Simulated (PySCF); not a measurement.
Gas-phase reaction: 2 C3H4 (propyne) ⇌ C6H6 + H2

Method: PySCF energies plus ideal-gas RRHO corrections (1 bar). Table values come from the NASA 1993 polynomials. † marks an energy on the PBE0/def2-TZVP geometry and frequencies; other levels use their own. 6-31G* has spherical d functions here. All species are closed-shell singlets. B3LYP is the form with VWN-RPA correlation. The harmonic model lacks anharmonicity and excited electronic states, which grow with temperature; levels with a mode under 35 cm⁻¹ are left out.

ΔH° and ΔS° at 298 K: table -286 kJ, -97 J/K; B3LYP/def2-TZVP† -285 kJ, -95 J/K; BLYP/def2-TZVP† -272 kJ, -95 J/K; HF/6-31G* -275 kJ, -93 J/K.

With the heat capacities included, give log10 K at 500, 800, 1800, 2000, 2500 K for each.


| T (K) | table | B3LYP/def2-TZVP† | BLYP/def2-TZVP† | HF/6-31G* |
|---|---|---|---|---|
| 500 | 24.8 | 24.8 | 23.4 | 23.8 |
| 800 | 13.6 | 13.6 | 12.8 | 13.0 |
| 1800 | 3.4 | 3.5 | 3.1 | 3.3 |
| 2000 | 2.6 | 2.7 | 2.3 | 2.5 |
| 2500 | 1.1 | 1.2 | 1.0 | 1.1 |
Ten kJ in ΔG° is worth 1.04 decades in K at 500 K and 0.21 at 2500 K. Holding ΔH° and ΔS° at their 298 K values would give 0.9 (table), 1.0 (B3LYP/def2-TZVP†), 0.7 (BLYP/def2-TZVP†) at 2500 K.
